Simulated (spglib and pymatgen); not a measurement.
Space group I4/mmm (No. 139); a = 3.9241 Å, b = 3.9241 Å, c = 12.5204 Å, α = 90.00°, β = 90.00°, γ = 90.00°

```csv
atom,site,symmetry,x,y,z
La,4e,4mm,0.0000,0.0000,0.3635
Ni,2a,4/mmm,0.0000,0.0000,0.0000
O,4e,4mm,0.0000,0.0000,0.1790
O,4c,mmm.,0.0000,0.5000,0.0000
```

**Question.** What layers does a cut along (110) meet, and what is the surface unit cell?

**Answer.** Surface mesh 5.550 Å × 6.848 Å, angle 113.9°, area 34.74 Å². The stacking repeats (up to a lateral shift) every 2.775 Å. Layers (atoms within 0.1 Å grouped), per mesh:

| layer | height (Å) | atoms | formal charge | gap to next (Å) |
|---|---|---|---|---|
| 1 | 0.00 | O2 | -4 | 1.39 |
| 2 | 1.39 | La2 Ni O2 | +4 | 1.39 |

With formal charges La +3, Ni +2, O -2: every repeat unit of whole layers carries a dipole, Tasker type III (polar); the ideal cut needs charge compensation.

Structure: Materials Project mp-21326, relaxed with DFT. By spglib and pymatgen, symprec 0.01 Å.
